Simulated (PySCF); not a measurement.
The numbers are results of PBE-D3(BJ)/def2-TZVP // r2SCAN-D4/def2-TZVP in PySCF, not measurements. Gas-phase values, no solvent. One relaxed conformer stands for a flexible species; it need not be the lowest. Excitations are Tamm–Dancoff values on a coarser integration grid. The basis has no diffuse functions, so Rydberg states are missing or too high.

Reference species (SMILES): `O=C=CO` (neutral, multiplicity 1).

```yaml
S1 oscillator strength: 0.001
S1 excitation (TDA): 2.94 eV
HOMO–LUMO gap: 2.77 eV
HOMO: -5.45 eV
```

Changed species: `O=C1CO1`.

Task: Give the shifts of the S1 oscillator strength, S1 excitation (TDA), HOMO–LUMO gap and HOMO.

Result: the S1 oscillator strength hardly moves; the S1 excitation (TDA) rises by 2.75 eV, to 5.69 eV; the HOMO–LUMO gap rises by 2.69 eV, to 5.46 eV; the HOMO drops by 1.30 eV, to -6.75 eV.
